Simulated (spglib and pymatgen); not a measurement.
## SrGaSnH structure problem

```
CELL_PARAMETERS angstrom
      4.48742     0.00000     0.00000
     -2.24371     3.88622     0.00000
      0.00000     0.00000     5.16552
ATOMIC_POSITIONS crystal
  Sr 0.00000 0.00000 0.99846
  Ga 0.66667 0.33333 0.60088
  Sn 0.33333 0.66667 0.45056
  H  0.66667 0.33333 0.93940
```

Q: Give the reciprocal lattice vectors (with 2π) and the volume of the Brillouin zone.

A: rows in 1/Å:
```
1.4002  0.8084  0.0000
0.0000  1.6168  0.0000
0.0000  0.0000  1.2164
```

Zone volume 2.754 Å⁻³.

Q: How many irreducible k-points remain of a Γ-centred 11×11×9 mesh, with time reversal?

A: 120 of 1089.

Coordinates from mp-978852 of the Materials Project (computed, not measured). Worked out with spglib and pymatgen to 0.01 Å.
